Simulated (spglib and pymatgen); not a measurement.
The cell below is in an arbitrary setting: basis, origin, orientation and order of atoms are not standard.

```
CELL_PARAMETERS angstrom
      0.00000     0.00000    -6.66257
      4.87846     8.44974     0.00000
      9.75692     0.00000     0.00000
ATOMIC_POSITIONS crystal
  Ag 0.10322 0.40476 0.63344
  Ag 0.60322 0.40476 0.63344
  Ce 0.35322 0.68524 0.63344
  Ce 0.85322 0.68524 0.35296
  Ce 0.35322 0.12428 0.91392
  Ce 0.35322 0.40476 0.35296
  Ce 0.85322 0.12428 0.63344
  Ce 0.60322 0.07143 0.30011
  Ce 0.85322 0.40476 0.91392
  Ce 0.10322 0.07143 0.30011
  Ce 0.10322 0.73809 0.96678
  Ce 0.60322 0.73809 0.96678
  Pb 0.85322 0.03315 0.00505
  Pb 0.35322 0.40476 0.00505
  Pb 0.35322 0.77637 0.26183
  Pb 0.85322 0.77637 0.63344
  Pb 0.35322 0.03315 0.63344
  Pb 0.85322 0.40476 0.26183
```

Q: Determine the space group and list the independent atoms.

A: Hexagonal, point group 6/mmm, Pearson symbol hP18; the primitive cell holds 18 atoms. Sites, in one of the equivalent choices of origin:

Space group P6₃/mcm (No. 193); a = 9.757 Å, b = 9.757 Å, c = 6.663 Å, α = 90.00°, β = 90.00°, γ = 120.00°

| atom | site | symmetry | x | y | z |
|---|---|---|---|---|---|
| Ce | 4d | 3.2 | 0.3333 | 0.6667 | 0.0000 |
| Ce | 6g | m2m | 0.2805 | 0.2805 | 0.7500 |
| Ag | 2b | -3.m | 0.0000 | 0.0000 | 0.0000 |
| Pb | 6g | m2m | 0.3716 | 0.3716 | 0.2500 |

Structure: Materials Project mp-1106401, relaxed with DFT. Worked out with spglib and pymatgen to 0.01 Å.
